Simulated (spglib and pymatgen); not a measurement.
Space group I4/mmm (No. 139); a = 3.9551 Å, b = 3.9551 Å, c = 18.6187 Å, α = 90.00°, β = 90.00°, γ = 90.00°

| atom | site | symmetry | x | y | z |
|---|---|---|---|---|---|
| Li | 4d | -4m2 | 0.0000 | 0.5000 | 0.2500 |
| Ca | 2a | 4/mmm | 0.0000 | 0.0000 | 0.0000 |
| Ta | 4e | 4mm | 0.0000 | 0.0000 | 0.3885 |
| O | 8g | 2mm. | 0.0000 | 0.5000 | 0.0996 |
| O | 4e | 4mm | 0.0000 | 0.0000 | 0.2862 |
| O | 2b | 4/mmm | 0.0000 | 0.0000 | 0.5000 |

### Question
Treat the ions as point charges Li +1, Ca +2, Ta +5, O -2: what are the Madelung potentials and the lattice sum per formula unit?

### Answer
Ewald energy -467.36 eV per Li2CaTa2O7 (-45093 kJ/mol). Potentials: Li (4d) -17.64 V, Ca (2a) -18.58 V, Ta (4e) -51.27 V, O (8g) 26.52 V, O (4e) 21.64 V, O (2b) 25.45 V (zero of potential: the cell average). This is the point-charge term alone, without repulsion, polarisation or covalency.

Coordinates from mp-557861 of the Materials Project (computed, not measured). (spglib and pymatgen; tolerance 0.01 Å.)
